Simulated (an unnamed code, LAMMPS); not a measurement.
# What went wrong? aqueous N(CH3)4+ and HSO4-, 1.7 mol of salt per kg of water on NaCl(100) at 300 K (167 atoms)

Program: the unnamed code. The cell: 24 Na, 24 Cl, 4 C, 1 N, 77 H, 36 O and 1 S.

Input file input.yaml:

```yaml
crystal:
  lattice:
    - [11.28, 0.0, 0.0]
    - [0.0, 11.28, 0.0]
    - [0.0, 0.0, 17.41952]
  atoms:
    - { symbol: Na, position: [0.0, 0.0, 0.0] }
    - { symbol: Cl, position: [0.25, 0.0, 0.0] }
    - { symbol: Na, position: [0.0, 0.25, 0.16189] }
    - { symbol: Cl, position: [0.25, 0.25, 0.16189] }
    - { symbol: Na, position: [0.25, 0.0, 0.16189] }
    - { symbol: Cl, position: [0.0, 0.0, 0.16189] }
    - { symbol: Na, position: [0.25, 0.25, 0.0] }
    - { symbol: Cl, position: [0.0, 0.25, 0.0] }
    - { symbol: Na, position: [0.0, 0.0, 0.32377] }
    - { symbol: Cl, position: [0.25, 0.0, 0.32377] }
    - { symbol: Na, position: [0.25, 0.25, 0.32377] }
    - { symbol: Cl, position: [0.0, 0.25, 0.32377] }
    - { symbol: Na, position: [0.0, 0.5, 0.0] }
    - { symbol: Cl, position: [0.25, 0.5, 0.0] }
    - { symbol: Na, position: [0.0, 0.75, 0.16189] }
    - { symbol: Cl, position: [0.25, 0.75, 0.16189] }
    - { symbol: Na, position: [0.25, 0.5, 0.16189] }
    - { symbol: Cl, position: [0.0, 0.5, 0.16189] }
    [... 143 atom lines left out ...]
    - { symbol: O, position: [0.58043, 0.52178, 0.46224] }
    - { symbol: H, position: [0.58816, 0.47305, 0.50993] }
    - { symbol: H, position: [0.64284, 0.49757, 0.4246] }
    - { symbol: O, position: [0.48779, 0.71056, 0.81528] }
    - { symbol: H, position: [0.46041, 0.77897, 0.78336] }
    - { symbol: H, position: [0.49342, 0.73567, 0.87022] }
kpoints:
  mp_grid: { grid: [1, 1, 1] }
hamiltonian:
  xc: pbe
  dispersion: d3bj
  hubbard: { sites: [{ species: Na, l: p, u_eff: -5.0 }] }
scf:
  occupations: { method: fixed }
  max_iter: 60
output:
  forces: true
```

Command:

```bash
$ dft run input.yaml --threads 4 --pin off --max-ram 8192MiB --backend cpu --events-out ev --progress --plain --runs-dir out
```

Numbers of over 12 decimals in the logs are rounded to 6 here.

Log:

```text
Na: projections on atomic orbitals take those of the free atom [He] 2s2 2p6 3s1, of charge +0.00 (hamiltonian.pseudopotentials.projection_atoms); the dataset's partial waves leave at most 1.8e-8 of an orbital's norm unspanned inside its sphere
Na: the file doesn't list 3p, so it is added from the neutral free atom; the dataset's partial waves leave at most 1.8e-2 of an orbital's norm unspanned inside its sphere
Cl: projections on atomic orbitals take those of the free atom [Ne] 3s2 3p5, of charge +0.00 (hamiltonian.pseudopotentials.projection_atoms); the dataset's partial waves leave at most 2.1e-7 of an orbital's norm unspanned inside its sphere
C: projections on atomic orbitals take those of the free atom [He] 2s2 2p2, of charge +0.00 (hamiltonian.pseudopotentials.projection_atoms); the dataset's partial waves leave at most 3.7e-9 of an orbital's norm unspanned inside its sphere
N: projections on atomic orbitals take those of the free atom [He] 2s2 2p3, of charge +0.00 (hamiltonian.pseudopotentials.projection_atoms); the dataset's partial waves leave at most 9.3e-9 of an orbital's norm unspanned inside its sphere
H: projections on atomic orbitals take those of the free atom 1s1, of charge +0.00 (hamiltonian.pseudopotentials.projection_atoms); the dataset's partial waves leave at most 1.2e-11 of an orbital's norm unspanned inside its sphere
O: projections on atomic orbitals take those of the free atom [He] 2s2 2p4, of charge +0.00 (hamiltonian.pseudopotentials.projection_atoms); the dataset's partial waves leave at most 1.9e-8 of an orbital's norm unspanned inside its sphere
S: projections on atomic orbitals take those of the free atom [Ne] 3s2 3p4, of charge +0.00 (hamiltonian.pseudopotentials.projection_atoms); the dataset's partial waves leave at most 1.6e-7 of an orbital's norm unspanned inside its sphere
Engine: dft, aarch64-unknown-linux-gnu
Pseudopotentials: kind: paw
Pseudopotential: Na, paw, valence charge 9, recommended cutoff 420 eV (normal), Na.paw
Pseudopotential: Cl, paw, valence charge 7, recommended cutoff 420 eV (normal), Cl.paw
Pseudopotential: C, paw, valence charge 4, recommended cutoff 420 eV (normal), C.paw
Pseudopotential: N, paw, valence charge 5, recommended cutoff 420 eV (normal), N.paw
Pseudopotential: H, paw, valence charge 1, recommended cutoff 420 eV (normal), H.paw
Pseudopotential: O, paw, valence charge 6, recommended cutoff 420 eV (normal), O.paw
Pseudopotential: S, paw, valence charge 6, recommended cutoff 420 eV (normal), S.paw
[... 5 lines on functional and potentials left out ...]
Crystal: 167 atoms, lattice volume = 2216.432 Å³
Basis set: ecut = 420 eV, 43335 PW (Γ), exchange–correlation on 160×160×240 points (8 copies of the dense FFT grid, shifted against one another)
Bands: 519, of which v1, the nominal top of the filled ones, is band 352 counted from 1 (351 counted from 0)
Symmetry: 1 space group operations
Space group: P1 (ITA 1), of the structure as read, at distance tolerance 1.3e-4 Å
k-points: 1
[... 15 lines on functional and potentials left out ...]
Initial wavefunctions: pseudopotential atomic-orbital guess
Functional: x = pbe(κ = 0.804, μ = 0.219515), c = pbe(β = 0.066725)
SCF iter   1: F=—  HF=-85729.903159 eV  |F-HF|=—  |Δ(HF+E_count)|=         —  Δρ=8.44e-2  dr2=1.45e2  ethr=3.10e-3  ⟨swp⟩=4.0  Hψ=1575  notcnv=0  defer=162
preconditioner: auto → Resta (q_TF=auto, 2.254 Å⁻¹)  ε∞=2.6  [insulator: Δε(μ)=2.179 eV  Ē_g=12.939 eV  n_scr=412 (ndim 8)  ℏωp=16.5 eV  f_vac=0.088  ε∞_Penn≈2.6]
SCF iter   2: F=—  HF=-85677.066151 eV  |F-HF|=—  |Δ(HF+E_count)|=    5.28e1  Δρ=3.59e-2  dr2=2.47e1  ethr=3.10e-3  ⟨swp⟩=3.0  Hψ=889  notcnv=0  defer=165
SCF iter   3: F=—  HF=-85668.323295 eV  |F-HF|=—  |Δ(HF+E_count)|=    8.74e0  Δρ=1.25e-2  dr2=4.24e0  ethr=3.10e-3  ⟨swp⟩=3.0  Hψ=834  notcnv=0  defer=164
SCF iter   4: F=—  HF=-85667.057005 eV  |F-HF|=—  |Δ(HF+E_count)|=    1.27e0  Δρ=5.00e-3  dr2=5.54e-1  ethr=6.02e-4  ⟨swp⟩=3.0  Hψ=782  notcnv=0  defer=165
SCF iter   5: F=—  HF=-85666.973643 eV  |F-HF|=—  |Δ(HF+E_count)|=   8.34e-2  Δρ=1.54e-3  dr2=5.35e-2  ethr=7.87e-5  ⟨swp⟩=3.0  Hψ=690  notcnv=0  defer=165
SCF iter   6: F=—  HF=-85666.992846 eV  |F-HF|=—  |Δ(HF+E_count)|=   1.92e-2  Δρ=1.14e-3  dr2=2.30e-2  ethr=7.59e-6  ⟨swp⟩=3.0  Hψ=1015  notcnv=0  defer=165
SCF iter   7: F=—  HF=-85666.989530 eV  |F-HF|=—  |Δ(HF+E_count)|=   3.32e-3  Δρ=1.85e-4  dr2=7.49e-4  ethr=3.26e-6  ⟨swp⟩=3.0  Hψ=778  notcnv=0  defer=165
SCF iter   8: F=—  HF=-85666.990096 eV  |F-HF|=—  |Δ(HF+E_count)|=   5.66e-4  Δρ=7.92e-5  dr2=1.28e-4  ethr=1.06e-7  ⟨swp⟩=3.0  Hψ=712  notcnv=0  defer=165
SCF iter   9: F=—  HF=-85666.990172 eV  |F-HF|=—  |Δ(HF+E_count)|=   7.65e-5  Δρ=4.43e-5  dr2=3.59e-5  ethr=1.82e-8  ⟨swp⟩=3.0  Hψ=780  notcnv=0  defer=164
SCF iter  10: F=—  HF=-85666.988404 eV  |F-HF|=—  |Δ(HF+E_count)|=   1.77e-3  Δρ=9.25e-6  dr2=2.01e-6  ethr=5.09e-9  ⟨swp⟩=3.0  Hψ=848  notcnv=0  defer=162
SCF iter  11: F=—  HF=-85666.988406 eV  |F-HF|=—  |Δ(HF+E_count)|=   2.24e-6  Δρ=4.48e-6  dr2=4.24e-7  ethr=2.85e-10  ⟨swp⟩=3.0  Hψ=712  notcnv=0  defer=162
SCF iter  12: F=—  HF=-85666.988407 eV  |F-HF|=—  |Δ(HF+E_count)|=   3.64e-7  Δρ=2.64e-6  dr2=1.32e-7  ethr=1.42e-11  ⟨swp⟩=5.0  Hψ=1572  notcnv=0
SCF iter  13: F=-85666.988407 eV  HF=-85666.988407 eV  |F-HF|=7.63e-9  |Δ(HF+E_count)|=   2.82e-8  Δρ=5.77e-7  dr2=7.45e-9  ethr=1.42e-11  ⟨swp⟩=4.0  Hψ=1356  notcnv=0
SCF 1 converged in 13 iterations: F = -85666.988407 eV  dr2 = 7.45e-9
[...]
SCF converged after 13 iterations
Free energy (F): -85666.988407 eV
Harris-Foulkes:  -85666.988407 eV  (|F-HF|=7.63e-9)
Internal energy: -85666.988407 eV  (E = F + TS)
E sigma→0 (E₀):  -85666.988407 eV
Fermi energy:    -0.541002 eV
--- Per-component energies (eV) ---
  E_band       = -8745.351418
  E_kinetic    = 14698.108788
  E_local      = -65779.641391  (includes V_loc(G=0)·N_el)
  E_nonlocal   = 5481.985680
  E_hartree    = 23974.545241
  E_xc         = -7171.040033
  E_vxc        = -8770.761087  (∫ρ·V_xc dr)
  E_hubbard    = -36.261161  (on-site DFT+U / exact-exchange correction)
  E_vhub       = -31.602459  (the Hubbard potential's part of the band-sum identity)
  E_paw        = -29016.733904  (= ΣΔE_a)
  E_vpaw       = -2292.530255  (= ΣTr[D̂ρ^β])
  E_aug_tail   = -0.000096  (compensation charges beyond the density's cutoff)
  E_ewald      = -27803.597634
  E_disp       = -14.353897  (pairwise vdW)
  E_smearing   = -0.000000  (= −TS)
  E_closure    = 0.000000  (closes the sum)
  Σ components = -85666.988407   (vs F -85666.988407, Δ=0.00e0)
--- Forces (eV/Å), atoms counted from 1 ---
  atom   1  Na     0.08051905     0.07659122    -0.00361888
  atom   2  Cl     0.15499942     0.09516362     0.11503347
  atom   3  Na     0.00439597     0.02655470    -0.00392640
  atom   4  Cl     0.02236975    -0.03984555    -0.02385579
  atom   5  Na    -0.02280758     0.00281891    -0.03980287
  atom   6  Cl    -0.00926268     0.00252195     0.01296031
  atom   7  Na    -0.16747092    -0.07832516     0.21227772
  atom   8  Cl     0.12448126     0.12021563    -0.03089484
  atom   9  Na     0.01217701    -0.06965792    -0.04536790
  atom  10  Cl    -0.12263532     0.09749273     0.15623016
  atom  11  Na     0.07916165     0.26798476    -0.17020456
  atom  12  Cl     0.13996126    -0.08089251    -0.04915116
  atom  13  Na    -0.02936224     0.01136450    -0.12318912
  atom  14  Cl    -0.00541772    -0.08177312    -0.04624726
[...]
atom 166  H     -0.03290321    -0.97940464     0.53203048
  atom 167  H     -0.14437210     0.15417884    -0.68627809
  max |Σ_I F_I| component: 5.20e-4 eV/Å
Occupation matrices written to <dir>
```

The job ended after 36 s (4 threads of Arm Neoverse V2, shared host; peak memory 3.2 GiB).

Against a sound run (Kohn-Sham DFT, PBE+D3(BJ), PAW (set soft_2), plane waves):

- r.m.s. difference of force components: 27.38 meV/Å
- longest difference of force vectors: 147.9 meV/Å
- force difference over r.m.s. force: 5.306 %

**Question.** What is wrong with this input, and how is it mended?

A negative U: hamiltonian.hubbard.sites = [{"species": "Na", "l": "p", "u_eff": -5.0}].

The fix is to take out hamiltonian.hubbard.sites.

The run converged all the same, so the exit status doesn't show the fault.

[Logs are printed without paths, hosts, clocks, repeated set-up lines and the standing remarks that a program may print on its own settings, such as how far it seeks lower states.]

[Hosts, paths, dates, database ids (printed as entryN), source tags and the programs' standing remarks are cut or masked in the printed files.]
